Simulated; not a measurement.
Input file for the program: R-B2PLYP/def2-TZVPPD on PH3 (SMILES P). Files ending in .json are basis or fitting sets from the Basis Set Exchange.

Input for the program:
```yaml
crystal:
  periodic: [false, false, false]
  atoms:
    - {symbol: P, position_ang: [0.06903309, 0.04431822, 0.63388333]}
    - {symbol: H, position_ang: [-0.59173559, 1.29651161, 0.60045117]}
    - {symbol: H, position_ang: [0.08817759, -0.09367106, -0.77873763]}
    - {symbol: H, position_ang: [-1.13012025, -0.69348159, 0.78703130]}
basis:
  gaussian:
    orbitals: def2-TZVPPD.json
hamiltonian:
  xc: {name: B2PLYP}
magnetization: {spin_polarized: false}
correlation: {electrons: outside_noble_gas}
scf: {lower_state_search: off}
```

It printed:

```
WARN dft: RAYON_NUM_THREADS=1 ignored (pool sized by the plan → 1); use --threads N
Functional definition: B2PLYP
these checks for a lower state are left out or cut short: stability, starts, cluster_reference, orbital_swaps, neighbouring_geometries, increment
integrals: 0.05 GiB planned
541 factors; integrals over basis functions are off by at most 1.1e-3 eV
mean field: 0.23 GiB planned
mean field evaluation 1: about -9332.2956 eV, gradient 8.5e0 eV
mean field evaluation 2: about -9332.2959 eV, gradient 8.5e0 eV
mean field evaluation 4: about -9332.5715 eV, gradient 6.5e-1 eV
mean field evaluation 8: about -9332.5733 eV, gradient 7.9e-3 eV
mean field -9332.57334229 eV, -342.9657444836 hartree, gradient 1.6e-6 eV, S^2 0.000000; 0 other end points of the search recorded, 0 dependent functions left out
5 core orbitals not correlated
reference -9332.57346663 eV, -342.9657490531 hartree; 4, 4 occupied and 90, 90 virtual orbitals, 541 factors
second order -5.74298090 eV of doubles, -0.00000000 eV of singles
Total energy: -9334.12407147 eV, -343.0227327300 hartree
Checks for a lower state left out: stability, starts, cluster_reference, orbital_swaps, neighbouring_geometries, increment
```

Self-consistency was reached.

Cost: roughly 0.9 core-seconds.
